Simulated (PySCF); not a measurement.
Gas-phase reaction: AlH + NH2 + 3 H → AlH3.NH3

Energies from PySCF, thermal terms from the rigid-rotor harmonic-oscillator model, ideal gas at 1 bar. † marks an energy on the PBE0/def2-TZVP geometry and frequencies; other levels use their own. CCSD(T) freezes the core. 6-31G* has spherical d functions here. Open shells (unrestricted): NH2 (multiplicity 2), H (multiplicity 2); the rest are closed-shell singlets. B3LYP is the form with VWN-RPA correlation. Adducts (AlH3.NH3) have no counterpoise correction, and HF, PBE, BLYP, B3LYP and PBE0 lack dispersion. AlH3.NH3: computed as isolated molecules; such fragments, hydroxides, amides, oligomers or adducts are transient or little studied in the gas. CCSD(T) isn't extrapolated to the basis-set limit; its ΔH°(298 K) is -1083.6 kJ in def2-SVP and -1103.6 kJ in def2-TZVPP. The harmonic model lacks anharmonicity and excited electronic states, which grow with temperature; levels with a mode under 35 cm⁻¹ are left out.

ΔH° and ΔS° at 298 K: B3LYP/6-31G* -1102 kJ, -457 J/K; B3LYP/def2-TZVP† -1096 kJ, -457 J/K; BLYP/def2-TZVP† -1069 kJ, -457 J/K; CCSD(T)/def2-SVP† -1084 kJ, -457 J/K.

With the heat capacities included, give log10 K (1 bar) at 500, 600, 1000, 1200, 2500 K from B3LYP/6-31G*, B3LYP/def2-TZVP†, BLYP/def2-TZVP†, CCSD(T)/def2-SVP†.


| T (K) | B3LYP/6-31G* | B3LYP/def2-TZVP† | BLYP/def2-TZVP† | CCSD(T)/def2-SVP† |
|---|---|---|---|---|
| 500 | 91.1 | 90.4 | 87.6 | 89.1 |
| 600 | 71.7 | 71.2 | 68.8 | 70.1 |
| 1000 | 32.9 | 32.6 | 31.2 | 32.0 |
| 1200 | 23.2 | 23.0 | 21.8 | 22.4 |
| 2500 | -1.9 | -2.0 | -2.5 | -2.2 |
